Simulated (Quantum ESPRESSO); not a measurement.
Habitual settings against a tight run: VO2F (P1, 4 atoms in the cell)

Self-consistent single point.

```
CELL_PARAMETERS angstrom
      5.38341    -1.59424     0.00000
      5.38341     1.59424     0.00000
     -1.47656     0.00000     3.97583
ATOMIC_POSITIONS crystal
  V  0.97994 0.99073 0.96545
  O  0.98809 0.99158 0.59009
  O  0.41279 0.41233 0.01617
  F  0.16592 0.15210 0.21049
```

Level of theory: PBEsol, PseudoDojo standard norm-conserving (PBESOL) pseudopotentials (plane waves; Quantum ESPRESSO).

Base settings: ecutwfc = 85 Ry; occupations = fixed; potentials = {V: V.upf, O: O.upf, F: F.upf}; K_POINTS = automatic 6 6 4 1 1 1; nbnd = 20; conv_thr = 1e-10 Ry; mixing_beta = 0.7.

Tight run (finer mesh or higher cutoff; not a proven limit): ecutwfc: 85 Ry → 119 Ry; conv_thr: 1e-10 Ry → 7.3e-11 Ry; K_POINTS: automatic 6 6 4 1 1 1 → automatic 9 9 6 1 1 1. It gave top of the valence band (on the code's own zero) 0.37 eV; gap on the k-point mesh 2.55 eV; pressure -7.78 GPa; largest force (vector length) 1.758 eV/Å.

Quick runs, as changes from the base:
- A: the base itself
- B: ecutwfc: 85 Ry → 59 Ry; occupations: fixed → smearing; nbnd: 20 → default; K_POINTS: automatic 6 6 4 1 1 1 → automatic 4 4 4 1 1 1; smearing: default → mp; degauss: default → 0.0099958 Ry
- C: ecutwfc: 85 Ry → 42 Ry; K_POINTS: automatic 6 6 4 1 1 1 → automatic 4 4 4 1 1 1
- D: ecutwfc: 85 Ry → 68 Ry; occupations: fixed → smearing; nbnd: 20 → default; K_POINTS: automatic 6 6 4 1 1 1 → automatic 6 6 6 1 1 1; smearing: default → mp; degauss: default → 0.0099958 Ry
- E: occupations: fixed → smearing; nbnd: 20 → default; K_POINTS: automatic 6 6 4 1 1 1 → automatic 4 4 4 1 1 1; smearing: default → gauss; degauss: default → 0.0147 Ry; potentials: PseudoDojo standard norm-conserving (LDA) [LDA (PW92)]
- F: ecutwfc: 85 Ry → 42 Ry; K_POINTS: automatic 6 6 4 1 1 1 → automatic 2 2 2 1 1 1

Dashes: time of C, F, under 30 s; energy of E, another energy zero.

Gaps are read on each run's own mesh, which may miss the band edges.

† marks runs with another functional, U, potentials or spin treatment: their distance from the tight run is not a convergence error alone.

The count of work is k-points × plane waves × bands × iterations; it is no time. Core times come from one kind of shared machine and are given to one figure; runs under 30 s give none.

The starting cell comes from a database of computed structures (which also holds hypothetical and non-ambient phases and stackings), without a prior relaxation at this level. Its atoms were displaced at random from the sites of space group no. 8. In the base run, with a pressure of about -8 GPa the cell is away from its equilibrium volume at this level. In the base run, forces exceed 1 eV/Å. The shifted mesh does not hold Γ, so a gap read on it misses any band edge there.

| run | energy less tight (meV/atom) | pressure less tight (GPa) | largest miss in a force vector (eV/Å) | gap on the mesh less tight (eV) | count of work / tight | core time / tight (rough) |
|---|---|---|---|---|---|---|
| A | 0.2 | -0.02 | 0.005 | 0.054 | 0.17 | 0.2 |
| B | 187.4 | -13.23 | 0.131 | 0.047 | 0.046 | 0.05 |
| C | 2744.8 | -95.83 | 1.390 | 0.263 | 0.029 | – |
| D | 27.2 | -2.81 | 0.013 | -0.008 | 0.18 | 0.2 |
| E† | – | -2.96 | 0.325 | -0.028 | 0.074 | 0.08 |
| F | 2783.7 | -95.36 | 1.685 | 0.657 | 0.0030 | – |

Among the runs at the tight run's level, the energy misses run from 0.2 to 2783.7 meV/atom.
